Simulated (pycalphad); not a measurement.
All values are pycalphad results on the COST 507 light-alloy database (1999) (1 atm), not direct measurements. The database dates from 1999; later assessments differ in places, in temperatures and in the compounds included. Diffusion is slow at the low end, where real alloys seldom reach equilibrium.

Molar enthalpy of Al-17.27Mn (wt.%) in equilibrium (SER reference):

| T (K) | H (kJ/mol) | phases |
|---|---|---|
| 1850 | 53.63 | liquid |
| 1770 | 50.97 | liquid |
| 1690 | 48.31 | liquid |
| 1610 | 45.65 | liquid |
| 1530 | 42.99 | liquid |
| 1450 | 40.34 | liquid |
| 1370 | 37.69 | liquid |
| 1290 | 35.06 | liquid |
| 1210 | 32.44 | liquid |
| 1170 | 31.14 | liquid |
| 1130 | 26.93 | liquid + AL4MN |
| 1050 | 20.91 | liquid + AL4MN |
| 970 | 12.70 | AL6MN + liquid |
| 930 | 6.81 | AL6MN + fcc |
| 890 | 5.41 | AL6MN + fcc |
| 810 | 2.64 | AL12MN + AL6MN |
| 730 | 0.18 | AL12MN + AL6MN |
| 650 | -2.18 | AL12MN + AL6MN |
| 570 | -4.47 | AL12MN + AL6MN |

Cooling from 1170 K to 930 K, across the freezing range, releases 24.3 kJ/mol, or 822 J/g. The slope is 33 J/(mol K) in the liquid and 35 J/(mol K) just below the solidus, where it includes any heat of precipitation. Liquidus 1158 K, solidus 931 K. Changes were sought between steps of 40 K, so a narrower field can be missed.

Database names, with the compositions (at.%) that they take in these runs: AL4MN: Al 80 Mn 20; AL6MN: Al 86 Mn 14; AL12MN: Al 92 Mn 8.
